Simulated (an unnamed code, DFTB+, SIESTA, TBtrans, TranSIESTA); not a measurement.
## Transport through 1,6-hexanediamine between two Ag chains (relaxed at zero bias, lead layers held)

A study of how the conductance of 1,6-hexanediamine between two Ag chains (relaxed at zero bias, lead layers held) changes with the level of theory. The current runs along the third cell vector; the first and last atoms are layers of the leads.

Calculated with SIESTA 5.4.2, the unnamed code, TranSIESTA 5.4.2, TBtrans 5.4.2 and DFTB+ 25.1; PBE, numerical atomic orbitals (DZP), PseudoDojo norm-conserving files converted to PSML; other levels are named step by step, in the first sound run; inputs show where later runs differ.

## 1. Set-up

The cell holds 34 atoms: 10 Ag, 16 H, 2 N and 6 C. Its edges and angles: a = 11.899 Å, b = 10.454 Å, c = 35.870 Å, α = 90.0°, β = 90.0°, γ = 90.0°. Regions: left electrode layer, 3 atoms (3 Ag); scattering region, 28 atoms (4 Ag, 16 H, 2 N and 6 C); right electrode layer, 3 atoms (3 Ag). Vacuum lies along a and b. The structure's axis is c.

## 2. Relaxation with the leads held

The cell was put together by a script, and a conductance hangs on how the channel binds, so the channel relaxes first, in a cell of fixed length. The input lists the atoms that are held; the electrode layers are among them, since they must match the electrode run.

The input, RELAX.fdf:

```
SystemLabel RELAX
NumberOfAtoms 34
NumberOfSpecies 4
%block ChemicalSpeciesLabel
  1 47 Ag
  2 1 H
  3 7 N
  4 6 C
%endblock ChemicalSpeciesLabel
LatticeConstant 1.0 Ang
%block LatticeVectors
  11.899370 0.000000 0.000000
  0.000000 10.453947 0.000000
  0.000000 0.000000 35.869835
%endblock LatticeVectors
AtomicCoordinatesFormat Ang
%block AtomicCoordinatesAndAtomicSpecies
  5.949685 5.226974 1.330000 1
  5.949685 5.226974 3.990000 1
  5.949685 5.226974 6.650000 1
  5.949685 5.226974 9.310000 1
  5.949685 5.226974 11.970000 1
  7.832134 4.203476 12.587665 2
  7.152780 4.194792 13.347376 3
  6.771632 3.250000 13.378657 2
  8.260674 5.499706 14.545150 2
  7.827942 4.495299 14.604028 4
  8.649370 3.786042 14.753745 2
  6.014603 5.117724 15.602395 2
  6.841452 4.415404 15.767859 4
  6.405336 3.409625 15.817887 2
  7.961006 5.745430 17.050795 2
  7.526468 4.739426 17.097250 4
  8.352447 4.037641 17.265406 2
  5.714537 5.361110 18.095937 2
  6.541287 4.660402 18.264819 4
  6.107836 3.653966 18.312061 2
  7.658831 5.993361 19.544294 2
  7.225483 4.986470 19.594054 4
  8.053983 4.286278 19.759650 2
  5.411104 5.606099 20.604344 2
  6.238308 4.904735 20.758062 4
  5.806972 3.899776 20.819839 2
  7.302100 6.149017 21.975917 2
  6.893259 5.216342 22.023787 3
  7.673128 4.576775 22.171720 2
  5.949685 5.226974 23.899835 1
  5.949685 5.226974 26.559835 1
  5.949685 5.226974 29.219835 1
  5.949685 5.226974 31.879835 1
  5.949685 5.226974 34.539835 1
%endblock AtomicCoordinatesAndAtomicSpecies
XC.Functional GGA
XC.Authors PBE
PAO.BasisSize DZP
PAO.EnergyShift 0.01 Ry
PAO.SplitNorm 0.15
Mesh.Cutoff 300 Ry
ElectronicTemperature 800 K
Spin non-polarized
MaxSCFIterations 100
SCF.MustConverge false
SCF.DM.Tolerance 0.0002
SCF.H.Tolerance 0.002 eV
SCF.Mixer.Method Pulay
SCF.Mixer.Weight 0.1
SCF.Mixer.History 10
WriteMullikenPop 1
%block kgrid.MonkhorstPack
  1 0 0 0.0
  0 1 0 0.0
  0 0 3 0.0
%endblock kgrid.MonkhorstPack
MD.TypeOfRun Broyden
MD.Steps 40
MD.MaxForceTol 0.05 eV/Ang
MD.MaxDispl 0.15 Ang
Geometry.Must.Converge false
WriteForces true
WriteMDXmol true
%block Geometry.Constraints
  atom [1 -- 3]
  atom [32 -- 34]
%endblock Geometry.Constraints
```

Launch:

```sh
$ OMP_NUM_THREADS=1 mpirun -n 2 siesta RELAX.fdf > relax.out
```

Numbers of over 12 decimals in the logs are rounded to 6 here.

Output:

```text
[set-up: chosen lines alone; mixer, timer, moment and ruler lines and repeats of a warning are left out throughout]
                           *  WELCOME TO SIESTA  *
reinit: Reading from file RELAX.fdf
reinit: System Label: RELAX
Semicore shell(s) with  8 electrons included in the valence for Ag
%block PAO.Basis                 # Define Basis set
# WARNING: This information might be incomplete!
Ag                    5                    # Species label, number of l-shells
 n=4   0   1                         # n, l, Nzeta
   2.481
   1.000
 n=5   0   2                         # n, l, Nzeta
   6.899      5.057
   1.000      1.000
 n=4   1   1                         # n, l, Nzeta
   2.799
   1.000
 n=5   1   1                         # n, l, Nzeta
   6.899
   1.000
 n=4   2   2                         # n, l, Nzeta
   4.369      2.859
   1.000      1.000
H                     1                    # Species label, number of l-shells
 n=1   0   2 P   1                   # n, l, Nzeta, Polarization, NzetaPol
   5.233      3.529
   1.000      1.000
N                     2                    # Species label, number of l-shells
 n=2   0   2                         # n, l, Nzeta
   3.944      2.617
   1.000      1.000
 n=2   1   2 P   1                   # n, l, Nzeta, Polarization, NzetaPol
   4.781      3.167
   1.000      1.000
C                     2                    # Species label, number of l-shells
 n=2   0   2                         # n, l, Nzeta
   4.484      3.048
   1.000      1.000
 n=2   1   2 P   1                   # n, l, Nzeta, Polarization, NzetaPol
   5.436      3.692
   1.000      1.000
%endblock PAO.Basis
siesta: System type = chain
initatomlists: Number of atoms, orbitals, and projectors:     34   374   324
redata: Spin configuration                          = none
redata: Mesh Cutoff                                 =   300.0000 Ry
redata: Max. number of SCF Iter                     =      100
Total number of electrons:   240.000000
siesta: k-grid: Number of k-points = 2
  [ 1 -- 3 ]
  [ 32 -- 34 ]
                        Begin Broyden opt. move =      0
Attempting to read DM from file... Failed...
InitMesh: MESH = 128 x 120 x 384 = 5898240
InitMesh: Mesh cutoff (required, used) =   300.000   316.742 Ry
[...]
iscf     Eharris(eV)        E_KS(eV)     FreeEng(eV)     dDmax    Ef(eV) dHmax(eV)
   scf:    1   -43826.849735   -43902.287578   -43902.570329  1.911493 -2.096395 21.233177
   scf:    2   -43960.194734   -43934.795762   -43934.876960  0.930182 -2.819879 11.833880
   scf:    3   -43955.289126   -43946.986828   -43947.015995  0.508363 -3.181413  5.042946
   scf:    4   -43951.156729   -43949.340559   -43949.370099  0.174751 -3.304114  2.317401
   scf:    5   -43950.320506   -43950.062267   -43950.093774  0.165679 -3.376253  0.703176
   scf:    6   -43950.058975   -43950.069900   -43950.101650  0.033511 -3.329533  0.356075
   scf:    7   -43950.203278   -43950.145247   -43950.179526  0.062885 -3.221042  0.183072
   scf:    8   -43950.158286   -43950.152654   -43950.187284  0.019885 -3.195897  0.084206
   scf:    9   -43950.157223   -43950.155201   -43950.189867  0.008270 -3.180086  0.046499
   scf:   10   -43950.156106   -43950.155762   -43950.190424  0.003035 -3.172772  0.052649
   scf:   11   -43950.156268   -43950.156072   -43950.190672  0.002805 -3.170556  0.013975
   scf:   12   -43950.156262   -43950.156174   -43950.190755  0.000637 -3.170151  0.004644
[... 75 or more further cycles, with the geometry moves between them ...]
   scf:    3   -43950.787050   -43950.787021   -43950.821231  0.004021 -3.273073  0.002414
   scf:    4   -43950.787019   -43950.787020   -43950.821232  0.000115 -3.272946  0.001225
SCF Convergence by DM+H criterion
max |DM_out - DM_in|         :     0.0001149557
max |H_out - H_in|      (eV) :     0.0012248001
SCF cycle converged after 4 iterations
[...]
siesta: E_KS(eV) =           -43950.7870
[...]
Max    0.051338    constrained
[...]
Begin Broyden opt. move =     28
[...]
InitMesh: MESH = 128 x 120 x 384 = 5898240
InitMesh: Mesh cutoff (required, used) =   300.000   316.742 Ry
[...]
iscf     Eharris(eV)        E_KS(eV)     FreeEng(eV)     dDmax    Ef(eV) dHmax(eV)
   scf:    1   -43950.789173   -43950.786578   -43950.820786  0.001815 -3.274238  0.019879
   scf:    2   -43950.784228   -43950.785846   -43950.820051  0.008017 -3.269946  0.091925
   scf:    3   -43950.786711   -43950.786601   -43950.820810  0.006746 -3.273353  0.005924
   scf:    4   -43950.786597   -43950.786600   -43950.820811  0.000222 -3.272896  0.001476
   scf:    5   -43950.786599   -43950.786599   -43950.820811  0.000033 -3.272792  0.000767
SCF Convergence by DM+H criterion
max |DM_out - DM_in|         :     0.0000329219
max |H_out - H_in|      (eV) :     0.0007670923
SCF cycle converged after 5 iterations
[...]
siesta: E_KS(eV) =           -43950.7866
[...]
Max    0.050578    constrained
[...]
Begin Broyden opt. move =     29
[...]
InitMesh: MESH = 128 x 120 x 384 = 5898240
InitMesh: Mesh cutoff (required, used) =   300.000   316.742 Ry
[...]
iscf     Eharris(eV)        E_KS(eV)     FreeEng(eV)     dDmax    Ef(eV) dHmax(eV)
   scf:    1   -43950.781331   -43950.785399   -43950.819611  0.002454 -3.273704  0.016896
   scf:    2   -43950.784318   -43950.785069   -43950.819273  0.006790 -3.270431  0.079203
   scf:    3   -43950.785452   -43950.785416   -43950.819628  0.005654 -3.272933  0.005075
   scf:    4   -43950.785417   -43950.785417   -43950.819629  0.000229 -3.272661  0.002302
   scf:    5   -43950.785417   -43950.785417   -43950.819629  0.000053 -3.272482  0.000961
SCF Convergence by DM+H criterion
max |DM_out - DM_in|         :     0.0000533929
max |H_out - H_in|      (eV) :     0.0009608452
SCF cycle converged after 5 iterations
[...]
siesta: E_KS(eV) =           -43950.7854
[...]
Max    0.048734    constrained
[...]
outcoor: Relaxed atomic coordinates (Ang):
[...]
siesta: Final energy (eV):
siesta:  Band Struct. =   -6584.796445
siesta:       Kinetic =   15821.436057
siesta:       Hartree =   39845.992856
siesta:         Edftu =       0.000000
siesta:       Eso     =       0.000000
siesta:    Ext. field =       0.000000
siesta:         Exch. =   -6586.503963
siesta:         Corr. =    -389.401827
siesta:     Bulk bias =       0.000000
siesta:   Exch.-corr. =   -6975.905789
siesta:  Ion-electron =  -96054.859267
siesta:       Ion-ion =    3412.550727
siesta:       Ekinion =       0.000000
siesta: D3 dispersion =       0.000000
siesta:         Total =  -43950.785417
siesta:         Fermi =      -3.272482
[...]
WARNING: BASIS_ENTHALPY and BASIS_HARRIS_ENTHALPY files are deprecated. They will be removed in future releases.
[...]
Job completed
Job completed
```

Step by step (22 of 29):

| step | energy less that of the first step (eV) |
| --- | --- |
| 1 | 0.0000 |
| 2 | -0.2386 |
| 4 | -0.4650 |
| 5 | -0.4871 |
| 6 | -0.5247 |
| 8 | -0.5839 |
| 9 | -0.5916 |
| 10 | -0.5978 |
| 12 | -0.6126 |
| 13 | -0.6244 |
| 14 | -0.6287 |
| 16 | -0.6333 |
| 17 | -0.6352 |
| 18 | -0.6363 |
| 20 | -0.6370 |
| 21 | -0.6373 |
| 22 | -0.6370 |
| 24 | -0.6341 |
| 25 | -0.6331 |
| 26 | -0.6322 |
| 28 | -0.6308 |
| 29 | -0.6304 |

The atoms that moved most (Å):

| atom | dx | dy | dz | length |
| --- | --- | --- | --- | --- |
| Ag5 | -0.076 | 0.073 | -0.214 | 0.238 |
| Ag30 | -0.012 | -0.022 | 0.235 | 0.236 |
| H6 | 0.076 | -0.110 | -0.074 | 0.153 |
| N7 | 0.052 | -0.051 | -0.074 | 0.104 |
| Ag31 | -0.031 | 0.001 | 0.095 | 0.100 |
| Ag4 | -0.034 | 0.034 | -0.086 | 0.099 |
| H29 | 0.023 | 0.010 | 0.090 | 0.093 |
| H27 | 0.030 | 0.035 | 0.075 | 0.088 |

Numbers from this step:

```yaml
free_energy: -43950.8196 eV
fermi_energy: -3.272 eV
orbitals: 374
largest_force_component_on_a_free_atom: 0.04873 eV/Å
geometry_steps: 30
```

The path lists 29 of the run's 30 geometries; the energy of the last one is missing from the table. From the first geometry to the last the energy changes by -0.629 eV.

## 3. The same cell by plane waves

This step: PBE, plane waves with PAW; transmission by layers (unnamed code).

Plane waves have no basis tied to the atoms, so this run checks the orbital bases from outside. It uses PAW potentials and a periodic cell whose end atoms stand for the leads. Level: PBE, plane waves with PAW; transmission by layers.

The input, input.yaml:

```yaml
crystal:
  lattice:
    - [11.8993698466, 0.0, 0.0]
    - [0.0, 10.4539474066, 0.0]
    - [0.0, 0.0, 35.8698347693]
  atoms:
    - { symbol: Ag, position: [0.5000000065, 0.5000000285, 0.0370785093] }
    - { symbol: Ag, position: [0.5000000065, 0.5000000285, 0.1112355277] }
    - { symbol: Ag, position: [0.5000000065, 0.5000000285, 0.1853925462] }
    - { symbol: Ag, position: [0.4971822344, 0.5032085923, 0.2571423537] }
    - { symbol: Ag, position: [0.493629187, 0.5070122049, 0.3277434827] }
    - { symbol: H, position: [0.6646236214, 0.3915733426, 0.3488622437] }
    - { symbol: "N", position: [0.6055060082, 0.3963775422, 0.3700360029] }
    - { symbol: H, position: [0.5686579354, 0.3067559075, 0.3712467202] }
    - { symbol: H, position: [0.6944957641, 0.527593736, 0.4035421941] }
    - { symbol: C, position: [0.6594942258, 0.4287096424, 0.4059900275] }
    - { symbol: H, position: [0.7322330225, 0.3635272939, 0.4121030072] }
    - { symbol: H, position: [0.5045551333, 0.4901081253, 0.4328276078] }
    - { symbol: C, position: [0.5756553609, 0.4226060462, 0.4383746714] }
    - { symbol: H, position: [0.537556715, 0.3245845565, 0.4396347335] }
    - { symbol: H, position: [0.6698342136, 0.5509713041, 0.4749827199] }
    - { symbol: C, position: [0.6312645277, 0.4532406699, 0.4760318953] }
    - { symbol: H, position: [0.7029007484, 0.3856816154, 0.4809580946] }
    - { symbol: H, position: [0.4773699434, 0.5131308053, 0.5042562976] }
    - { symbol: C, position: [0.5491425445, 0.4457798164, 0.5090596123] }
    - { symbol: H, position: [0.5111095387, 0.3478258599, 0.5102954215] }
    - { symbol: H, position: [0.6439094791, 0.5747392179, 0.5452594777] }
    - { symbol: C, position: [0.6057006615, 0.4767853316, 0.546505797] }
    - { symbol: H, position: [0.6774332074, 0.4092702069, 0.5513674599] }
    - { symbol: H, position: [0.4534980117, 0.5379692214, 0.576200389] }
    - { symbol: C, position: [0.5253635033, 0.4703404499, 0.5799910556] }
    - { symbol: H, position: [0.4875265808, 0.3728587515, 0.582550658] }
    - { symbol: H, position: [0.616183108, 0.5915347438, 0.6147389129] }
    - { symbol: "N", position: [0.5806825461, 0.5011567902, 0.6158744284] }
    - { symbol: H, position: [0.6467857048, 0.4387471772, 0.6206253774] }
    - { symbol: Ag, position: [0.4989549411, 0.4978504295, 0.672842105] }
    - { symbol: Ag, position: [0.4974212921, 0.5000632549, 0.7431060202] }
    - { symbol: Ag, position: [0.5000000065, 0.5000000285, 0.8146074604] }
    - { symbol: Ag, position: [0.5000000065, 0.5000000285, 0.8887644789] }
    - { symbol: Ag, position: [0.5000000065, 0.5000000285, 0.9629214974] }
kpoints:
  mp_grid: { grid: [1, 1, 3] }
hamiltonian:
  xc: pbe
scf:
  occupations: { method: fermi_dirac, width: 0.05 }
output:
  transmission:
    leads: [[0, 1]]
    e_range: [-2.0, 2.0]
    de: 0.05
    kmesh: [1, 1]
    reduced_basis: true
  write_potential: true
  write_density: true
  volumetric_format: npy
```

Launch:

```sh
$ dft run input.yaml --threads 2 --pin off --max-ram 4096MiB --backend cpu --events-out ev --progress --plain --runs-dir out
```

Output:

```text
Engine: dft, x86_64-unknown-linux-gnu
Pseudopotentials: kind: paw
Pseudopotential: Ag, paw, valence charge 19, recommended cutoff 420 eV (normal), Ag.paw
Pseudopotential: H, paw, valence charge 1, recommended cutoff 420 eV (normal), H.paw
Pseudopotential: N, paw, valence charge 5, recommended cutoff 420 eV (normal), N.paw
Pseudopotential: C, paw, valence charge 4, recommended cutoff 420 eV (normal), C.paw
Functional definition: PBE
  parameter kappa = 0.804
  parameter beta = 0.066725
  exchange = pbe_x(kappa = kappa, mu = beta*pi^2/3)
  correlation = pbe_c(beta = beta)
Error: memory limit exceeded: the `transmission` phase of `transmission` needs 5.05 GiB against the run's memory maximum of 4.00 GiB; largest carriers: transmission 4.28 GiB, source scf tables 0.45 GiB, unmodelled-tail allowance 0.30 GiB, source scf state 0.01 GiB; the layers of output.transmission grow with the square of the cell's cross-section: a lower cutoff or a narrower output.transmission.e_range takes less, and so, most of all in a narrow cell, does a wider de; where no e_range is typed, a fill by count is planned with a gap of 40 thermal energies
with nothing else changed it takes a maximum of at least 5.05 GiB, with nothing to spare, and 5.56 GiB leaves up to a tenth: --max-ram 5.56GiB where that set the maximum, else more of the term that did, and with no share typed, where 5.56 GiB is over 0.88 of the host's memory or its container's limit, a share of 0.88 or more that holds the maximum too (--max-ram-frac F), where one does; The budget is ten elevenths of [...]
`transmission` follows the SCF: where the deck gives it k-points, a mesh or a band count of its own, those are what to reduce (not on a resume, whose deck is fixed)
```

Wall time 5.9 s (2 threads); peak memory 0.4 GiB.

The run ended with an error.

The program's message: “Error: memory limit exceeded: the `transmission` phase of `transmission` needs 5.05 GiB against the run's memory maximum of 4.00 GiB; largest carriers: transmission 4.28 GiB, source scf tables 0.45 Gi …”

(Continued in part 2 of 4.)

[Logs are printed without paths, hosts, clocks, repeated set-up lines and the standing remarks that a program may print on its own settings, such as how far it seeks lower states.]

[Hosts, paths, dates, database ids (printed as entryN), source tags and the programs' standing remarks are cut or masked in the printed files.]

[The hand estimate by Mott's formula is printed only where it lies within 25 % of the full integral.]
